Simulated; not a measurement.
Planning a GW calculation on GeBrCl (2H monolayer (Janus)).

The cell holds 3 atoms: 1 Ge, 1 Cl and 1 Br. Cell: a = 3.775 Å, b = 3.775 Å, c = 30.000 Å, α = 90.0°, β = 90.0°, γ = 120.0°. Vacuum lies along c.

```xyz
3
Lattice="3.7755 0.0000 0.0000 -1.8877 3.2697 0.0000 0.0000 0.0000 30.0000" Properties=species:S:1:pos:R:3
Ge    0.0000    2.1798   15.0902
Cl    1.8877    1.0899   16.6901
Br    1.8877    1.0899   13.3099
```

The structure was relaxed with PBEsol. The runs that relaxed it are not among those shown. PAW set soft_2, made with PBE.

Runs so far (start PBEsol, default PAW files, 6×6×1 mesh). Times are wall times on 8 threads of Arm Neoverse V2, shared host, good to a factor of about two.

| bands summed | cutoff (eV) | gap on the mesh (eV) | time |
| --- | --- | --- | --- |
| 94 | 21 | 4.074 | 9.2 s |
| 242 | 42 | 4.064 | 30 s |
| 506 | 70 | 4.179 | 2.2 min |

**Question.** What should the next rung give, with 918 bands and screening to 105 eV, and where is the limit?

The error falls about as one over the bands when the cutoff rises with them. A line through the two highest rungs given predicts 4.226 eV; the run gave 4.273 eV, a miss of 0.047 eV, so the law fails here: the steps don't follow it yet. The two highest rungs put the limit near 4.388 eV, the pair below near 4.283 eV; neither can be trusted until a further rung is run.

Gaps are over the mesh's points; an edge off the mesh would be missed. Limits: not at the basis limit; coarse mesh for a sheet; no spin-orbit coupling.

[Paths, hosts, dates, memory and timing lines, banners, echoed tables and standing remarks are left out of the program output.]

[Logs are printed without paths, hosts, clocks, repeated set-up lines and the standing remarks that a program may print on its own settings, such as how far it seeks lower states.]

[Runs of the session that timed out or met a known fault of the program may be left out.]

[Cells called generated may have been cut or substituted from an entry of the Crystallography Open Database or the Materials Project.]

[Hosts, paths, dates, database ids (printed as entryN), source tags and the programs' standing remarks are cut or masked in the printed files.]
